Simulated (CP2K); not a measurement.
CP2K 2026.2, DFT, PBE, Gaussian and plane waves, DZVP-MOLOPT bases, GTH-PBE potentials: K2GeSe3 (from the phase in space group 2, mp-9692) (K4Ge2Se6), 12 atoms. Basis and mesh were picked for this test and aren't claimed converged.

| Item | Value |
|---|---|
| cell | 6.88, 7.43, 8.64 Å; 75.3, 73.2, 66.8° |
| task | scf |
| basis | K=DZVP-MOLOPT-SR-GTH-q9 Ge=DZVP-MOLOPT-SR-GTH-q4 Se=DZVP-MOLOPT-SR-GTH-q6 |
| GLOBAL/RUN_TYPE | ENERGY_FORCE |
| GLOBAL/PRINT_LEVEL | LOW |
| QS/METHOD | GPW |
| QS/EPS_DEFAULT | 1e-12 |
| MGRID/CUTOFF | 400 Ry |
| MGRID/REL_CUTOFF | 50 Ry |
| SCF/SCF_GUESS | ATOMIC |
| SCF/EPS_SCF | 1e-06 |
| SCF/MAX_SCF | 150 |
| SCF/DIAGONALIZATION/ALGORITHM | STANDARD |
| SCF/ADDED_MOS | 9 |
| SCF/SMEAR/METHOD | FERMI_DIRAC |
| SCF/SMEAR/ELECTRONIC_TEMPERATURE | [K] 300 |
| KPOINTS/SCHEME | MONKHORST-PACK 4 2 2 |
| KPOINTS/GAMMA_CENTERED | T |
| GLOBAL/PREFERRED_DIAG_LIBRARY | ELPA (default) |
| MGRID/NGRIDS | 4 (default) |
| basis functions | 160 |

Settings of this run: SCF/MIXING/METHOD = BROYDEN_MIXING, SCF/MIXING/ALPHA = 0.4, SCF/MIXING/NBUFFER = 8, SCF/MIXING/BETA = 2.5, SCF/MIXING/NSKIP = 0, SCF/MIXING/NMIXING = 2; 2 ranks.

```
step       method  convergence  change of energy (Ha)
----  -----------  -----------  ---------------------
1     NoMix/Diag.   2.01661302              -1.78E+02
2     Broy./Diag.   0.02446426               1.61E+00
3     Broy./Diag.   0.15160766              -2.62E-01
4     Broy./Diag.   0.00630674              -7.85E-01
5     Broy./Diag.   0.01884829              -2.55E-01
6     Broy./Diag.   0.00547713              -1.08E-01
7     Broy./Diag.   0.00400921              -4.63E-03
8     Broy./Diag.   0.00309956               2.72E-02
9     Broy./Diag.   0.00062621               1.30E-02
10    Broy./Diag.   0.00153893               1.31E-02
11    Broy./Diag.   0.00029057               5.58E-03
12    Broy./Diag.   0.00061062               3.87E-03
13    Broy./Diag.   0.00014516               1.19E-03
14    Broy./Diag.   0.00010085              -2.45E-04
15    Broy./Diag.   0.00007021              -4.84E-05
16    Broy./Diag.   0.00003514               1.03E-04
17    Broy./Diag.   0.00006167               2.33E-04
18    Broy./Diag.   0.00001330               3.33E-05
19    Broy./Diag.   0.00001839              -2.99E-04
20    Broy./Diag.   0.00000665              -1.61E-04
21    Broy./Diag.   0.00000310              -7.88E-05
22    Broy./Diag.   0.00000426              -2.83E-05
23    Broy./Diag.   0.00000215               1.75E-05
24    Broy./Diag.   0.00000203               3.66E-05
25    Broy./Diag.   0.00000096               1.32E-05
```

It converged after 25 SCF steps.

Problem. Which change of one setting makes this cycle converge in far fewer steps?

Solution. Several could match; the one computed here: SCF/MIXING/BETA = 0.5 (default) (12 SCF steps), all else kept. The other changes of this size gave: SCF/MIXING/BETA = 1.5 (21). The first change moves the result by: energy under 0.001 meV/atom, forces (largest component) 0.0079 meV/Å. Counts are of single runs.
